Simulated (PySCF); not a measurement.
Gas-phase reaction: (CH₃)₃N ⇌ CH₂NH + 2 H + 2 CH₂

Method: PySCF energies (xtb for GFN2) plus ideal-gas RRHO corrections (1 bar). † marks an energy on the PBE0/def2-TZVP geometry and frequencies; other levels use their own. CCSD(T) freezes the core. Open shells (unrestricted): H (multiplicity 2), CH₂ (multiplicity 3); the rest are closed-shell singlets. GFN2 has no spin-polarisation term. CH₂NH: computed as isolated molecules; such fragments, hydroxides, amides, oligomers or adducts are transient or little studied in the gas. CCSD(T) isn't extrapolated to the basis-set limit. The harmonic model lacks anharmonicity and excited electronic states, which grow with temperature; levels with a mode under 35 cm⁻¹ are left out. Internal rotation in (CH₃)₃N is treated as a harmonic vibration of one conformer, which makes the entropy rough.

ΔH° and ΔS° at 298 K: BLYP/def2-TZVP† 1268 kJ, 559 J/K; CCSD(T)/def2-SVP† 1281 kJ, 559 J/K; GFN2-xTB 1810 kJ, 556 J/K; HF/def2-TZVP† 929 kJ, 559 J/K; PBE/def2-SVP 1347 kJ, 559 J/K; PBE/def2-TZVP† 1316 kJ, 559 J/K.

Task: With the heat capacities included, give log10 K (1 bar) at 500, 600, 800, 1600, 2000 K from BLYP/def2-TZVP†, CCSD(T)/def2-SVP†, GFN2-xTB, HF/def2-TZVP†, PBE/def2-SVP, PBE/def2-TZVP†.

Result: 
```tsv
T (K)	BLYP/def2-TZVP†	CCSD(T)/def2-SVP†	GFN2-xTB	HF/def2-TZVP†	PBE/def2-SVP	PBE/def2-TZVP†
500	-103.0	-104.3	-159.7	-67.5	-111.2	-107.9
600	-80.7	-81.8	-128.0	-51.2	-87.6	-84.8
800	-52.8	-53.6	-88.3	-30.7	-58.0	-55.9
1600	-11.0	-11.4	-28.8	0.1	-13.7	-12.6
2000	-2.7	-3.1	-17.0	6.1	-4.9	-4.0
```
